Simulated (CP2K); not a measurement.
CP2K 2026.2, DFT, PBE, Gaussian and plane waves, DZVP-MOLOPT bases, GTH-PBE potentials: CsGeI3, long cell, atoms displaced (from the phase in space group 8, mp-642690) (Ge4I12Cs4), 20 atoms. Basis and mesh were picked for this test and aren't claimed converged.

```
Quantity                                                                                              Value
--------------------------------  -------------------------------------------------------------------------
cell                                                                 6.26, 6.26, 23.95 Å; 91.4, 91.4, 92.3°
distance to the nearest atom                                                                 2.74 to 4.15 Å
task                                                                                                    scf
basis                             Ge=DZVP-MOLOPT-SR-GTH-q4 I=DZVP-MOLOPT-SR-GTH-q7 Cs=DZVP-MOLOPT-SR-GTH-q9
GLOBAL/RUN_TYPE                                                                                ENERGY_FORCE
GLOBAL/PRINT_LEVEL                                                                                      LOW
QS/METHOD                                                                                               GPW
QS/EPS_DEFAULT                                                                                        1e-12
MGRID/CUTOFF                                                                                         400 Ry
MGRID/REL_CUTOFF                                                                                      50 Ry
SCF/SCF_GUESS                                                                                        ATOMIC
SCF/EPS_SCF                                                                                           1e-06
SCF/MAX_SCF                                                                                             150
SCF/DIAGONALIZATION/ALGORITHM                                                                      STANDARD
SCF/ADDED_MOS                                                                                            16
SCF/SMEAR/METHOD                                                                                FERMI_DIRAC
SCF/SMEAR/ELECTRONIC_TEMPERATURE                                                                    [K] 300
KPOINTS/SCHEME                                                                         MONKHORST-PACK 4 4 1
KPOINTS/GAMMA_CENTERED                                                                                    T
GLOBAL/PREFERRED_DIAG_LIBRARY                                                                ELPA (default)
MGRID/NGRIDS                                                                                    4 (default)
basis functions                                                                                         264
```

One run each.

All on 2 ranks. Base settings, kept where nothing else is said: SCF/MIXING/METHOD = BROYDEN_MIXING, SCF/MIXING/ALPHA = 0.4, SCF/MIXING/NBUFFER = 8, SCF/MIXING/BETA = 0.5 (default), SCF/MIXING/NSKIP = 0 (default). The settings tried:
- SCF/MIXING/NBUFFER = 4
- SCF/MIXING/NBUFFER = 20
- SCF/MIXING/ALPHA = 0.6
- SCF/MIXING/ALPHA = 0.8
- SCF/MIXING/ALPHA = 0.05
- SCF/MIXING/NSKIP = 2
- SCF/MIXING/BETA = 0.25
- the base settings
- SCF/MIXING/ALPHA = 0.2
- SCF/MIXING/BETA = 1
- SCF/MIXING/ALPHA = 0.1
- SCF/MIXING/ALPHA = 0.3
- SCF/MIXING/NBUFFER = 2
- SCF/MIXING/METHOD = PULAY_MIXING

Problem. Predict which of these converge in the fewest SCF steps.

Solution. Fewest SCF steps, with those close behind: SCF/MIXING/BETA = 0.25 (12); SCF/MIXING/ALPHA = 0.6 (13); SCF/MIXING/METHOD = PULAY_MIXING (14); SCF/MIXING/ALPHA = 0.8 (14); the base settings (15); SCF/MIXING/NBUFFER = 20 (15). Most among those that reach the base run's result: SCF/MIXING/ALPHA = 0.05 (26). All converged.

```csv
setting,SCF steps,end
SCF/MIXING/BETA = 0.25,12,converged
SCF/MIXING/ALPHA = 0.6,13,converged
SCF/MIXING/METHOD = PULAY_MIXING,14,converged
SCF/MIXING/ALPHA = 0.8,14,converged
the base settings,15,converged
SCF/MIXING/NBUFFER = 20,15,converged
SCF/MIXING/NBUFFER = 4,16,converged
SCF/MIXING/ALPHA = 0.3,16,converged
SCF/MIXING/NSKIP = 2,16,converged
SCF/MIXING/ALPHA = 0.2,17,converged
SCF/MIXING/BETA = 1,18,converged
SCF/MIXING/NBUFFER = 2,20,converged
SCF/MIXING/ALPHA = 0.1,21,converged
SCF/MIXING/ALPHA = 0.05,26,converged
```
